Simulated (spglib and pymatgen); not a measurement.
Space group P6₃/mmc (No. 194); a = b = 3.9629 Å, c = 19.7469 Å, α = β = 90.00°, γ = 120.00°

```csv
atom,site,symmetry,x,y,z
Ho,2a,-3m.,0.0000,0.0000,0.0000
Zn,2d,-6m2,0.6667,0.3333,0.2500
Zn,4f,3m.,0.3333,0.6667,0.1285
P,4f,3m.,0.6667,0.3333,0.0839
P,2c,-6m2,0.3333,0.6667,0.2500
```

In the conventional cell, repeated periodically, the Zn atom at (0.6667, 0.3333, 0.2500) of the first cell is removed; no atom relaxes.

What space group results, and how do the sites split?

Hexagonal, point group -6m2 (order 12, from 24), Pearson symbol hP13. Sites in one of the equivalent settings:

Space group P-6m2 (No. 187); a = b = 3.9629 Å, c = 19.7469 Å, α = β = 90.00°, γ = 120.00°

```csv
atom,site,symmetry,x,y,z
Ho,2g,3m.,0.0000,0.0000,0.2500
Zn,1d,-6m2,0.3333,0.6667,0.5000
Zn,2i,3m.,0.6667,0.3333,0.3785
Zn,2h,3m.,0.3333,0.6667,0.1215
P,2i,3m.,0.6667,0.3333,0.1661
P,2h,3m.,0.3333,0.6667,0.3338
P,1f,-6m2,0.6667,0.3333,0.5000
P,1c,-6m2,0.3333,0.6667,0.0000
```

The structure is the DFT-relaxed one (GGA, GGA+U or r2SCAN) of Materials Project entry mp-1212366. By spglib and pymatgen, symprec 0.01 Å.
